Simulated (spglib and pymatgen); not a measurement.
YbSeO3F: one structure

YbSeO3F: monoclinic, a = 6.9015 Å, b = 6.9650 Å, c = 7.1400 Å, α = 90.00°, β = 96.08°, γ = 90.00°.

Compute d for (3 -2 2) and (131) and their interplanar angle.

d(3 -2 2) = 1.624 Å, d(131) = 2.081 Å, angle between normals 91.8°; both lie in the zone [-8 -1 11].

Give the spacings of the planes (-1 0 3) and (-1 1 2) and the angle between them.

d(-1 0 3) = 2.314 Å, d(-1 1 2) = 2.981 Å, angle between normals 26.8°; both lie in the zone [-3 -1 -1].

Compute d for (-2 3 2) and (313) and their interplanar angle.

d(-2 3 2) = 1.734 Å, d(313) = 1.526 Å, angle between normals 81.9°; both lie in the zone [7 12 -11].

Structure: Materials Project mp-553963, relaxed with DFT. (spglib and pymatgen; tolerance 0.01 Å.)
